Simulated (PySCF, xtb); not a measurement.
pentachlorodisilane (Cl5HSi2), SMILES Cl[Si](Cl)(Cl)[SiH](Cl)Cl.

GFN2-xTB (xtb) at its own geometry gives an orbital gap of 4.61 eV and a dipole moment of 1.01 D.

Geometry: ωB97X-D3(BJ)/def2-SVP. One conformer was computed; it need not be the lowest.

What does HF/def2-TZVP (PySCF) give? (Estimate from the structure and the level; the computed values follow.)

gap 13.80 eV (levels -11.47 and 2.33 eV), dipole 1.12 D.
